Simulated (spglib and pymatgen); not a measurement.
Simulated powder pattern, Co Kα, λ = 1.79026 Å (kinematic, ideal powder, no thermal factors, no anomalous dispersion; the 14 strongest lines at most, above 1 %, up to 2θ = 90°):

```tsv
2θ (°)	I/Imax (%)
14.83	100
14.85	49
35.07	11
43.54	11
43.57	23
49.45	17
50.20	17
50.25	21
50.30	17
52.86	11
55.63	16
55.66	16
55.68	15
58.30	10.0
```

Q: Pick the candidate that matches the pattern.
A) MoSeS, P-3m1 (No. 164), a = b = 3.2500 Å, c = 35.8621 Å, α = β = 90.00°, γ = 120.00°
B) MoSeS, P-3m1 (No. 164), a = b = 3.2502 Å, c = 35.5085 Å, α = β = 90.00°, γ = 120.00°
C) Li7(Mo3Se4)4, P1 (No. 1), a = 6.9898 Å, b = 6.9918 Å, c = 13.9629 Å, α = 94.92°, β = 94.89°, γ = 94.82°
D) LiDySe2, I4₁/amd, origin choice 1 (No. 141), a = b = 5.6624 Å, c = 11.5679 Å, α = β = γ = 90.00°

A: C, Li7(Mo3Se4)4, P1 (No. 1), a = 6.9898 Å, b = 6.9918 Å, c = 13.9629 Å, α = 94.92°, β = 94.89°, γ = 94.82°

Other candidates: MoSeS, DFT-relaxed, Materials Project mp-1026916; MoSeS, DFT-relaxed, Materials Project mp-1027492; LiDySe2, DFT-relaxed, Materials Project mp-35717.

Structure: Materials Project mp-673706, relaxed with DFT. Worked out with spglib and pymatgen to 0.01 Å.
